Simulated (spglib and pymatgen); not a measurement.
This cell was written in a non-standard basis with a shifted origin.

```cif
data_Ga4Pd4Tb4
_chemical_formula_sum 'Ga4 Pd4 Tb4'
_space_group_name_H-M_alt 'P 1'
_space_group_IT_number 1
_cell_length_a 11.20667
_cell_length_b 8.28182
_cell_length_c 8.77247
_cell_angle_alpha 105.942
_cell_angle_beta 38.483
_cell_angle_gamma 137.647
loop_
_space_group_symop_operation_xyz
  'x, y, z'
loop_
_atom_site_label
_atom_site_type_symbol
_atom_site_fract_x
_atom_site_fract_y
_atom_site_fract_z
_atom_site_occupancy
Ga1 Ga 0.74250 0.39841 0.01835 1
Ga2 Ga 0.89712 0.05303 0.51835 1
Ga3 Ga 0.88890 0.39841 0.37195 1
Ga4 Ga 0.04352 0.05303 0.87195 1
Pd1 Pd 0.26369 0.38095 0.97970 1
Pd2 Pd 0.52233 0.07049 0.91060 1
Pd3 Pd 0.33279 0.38095 0.41060 1
Pd4 Pd 0.45323 0.07049 0.47970 1
Tb1 Tb 0.82366 0.67485 0.71363 1
Tb2 Tb 0.96236 0.77659 0.17667 1
Tb3 Tb 0.42540 0.77659 0.21363 1
Tb4 Tb 0.36062 0.67485 0.67667 1
```

Task: Find the space group, the conventional cell and the occupied Wyckoff positions.

Result: Orthorhombic, point group mmm, Pearson symbol oP12; the primitive cell holds 12 atoms. Sites, in one of the equivalent choices of origin:

Space group Pnma (No. 62); a = 6.9737 Å, b = 4.4672 Å, c = 7.5499 Å, α = β = γ = 90.00°

```json
[
 {"atom": "Tb", "site": "4c", "symmetry": ".m.", "x": "0.4815", "y": "0.2500", "z": "0.1991"},
 {"atom": "Ga", "site": "4c", "symmetry": ".m.", "x": "0.1768", "y": "0.7500", "z": "0.0773"},
 {"atom": "Pd", "site": "4c", "symmetry": ".m.", "x": "0.2155", "y": "0.2500", "z": "0.9052"}
]
```

Coordinates from mp-12704 of the Materials Project (computed, not measured). (spglib and pymatgen; tolerance 0.01 Å.)
